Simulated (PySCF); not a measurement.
Gas-phase reaction: InH₃ + 3 CH₃ → In(CH₃)₃ + 3 H

Energies from PySCF, thermal terms from the rigid-rotor harmonic-oscillator model, ideal gas at 1 bar. † marks an energy on the PBE0/def2-TZVP geometry and frequencies. MP2 freezes the core. Open shells (unrestricted): CH₃ (multiplicity 2), H (multiplicity 2); the rest are closed-shell singlets. B3LYP is the form with VWN-RPA correlation. In: scalar-relativistic def2 core potential, no spin-orbit coupling. Methyl groups turn as free rotors in In(CH₃)₃. InH₃: computed as isolated molecules; such fragments, hydroxides, amides, oligomers or adducts are transient or little studied in the gas. MP2 isn't extrapolated to the basis-set limit; its ΔH°(298 K) is 35.9 kJ in def2-SVP and 17.2 kJ in def2-TZVPP. The harmonic model lacks anharmonicity and excited electronic states, which grow with temperature; levels with a mode under 35 cm⁻¹ are left out. Soft modes under 120 cm⁻¹ make the harmonic entropy rough for In(CH₃)₃.

```tsv
level	ΔE electronic, kJ	ΔH°(298 K), kJ	ΔS°(298 K), J/K	ΔG°(1400 K), kJ
B3LYP/def2-TZVP†	154	151	-98	264
MP2/def2-SVP†	39	36	-98	149
MP2/def2-TZVPP†	20	17	-98	130
PBE0/def2-SVP†	84	81	-98	194
LDA/def2-TZVP†	17	14	-98	127
ωB97X-V/def2-TZVP†	90	86	-98	199
```
ΔH° is lowest at LDA/def2-TZVP† and highest at B3LYP/def2-TZVP†. No reference value is set beside these.
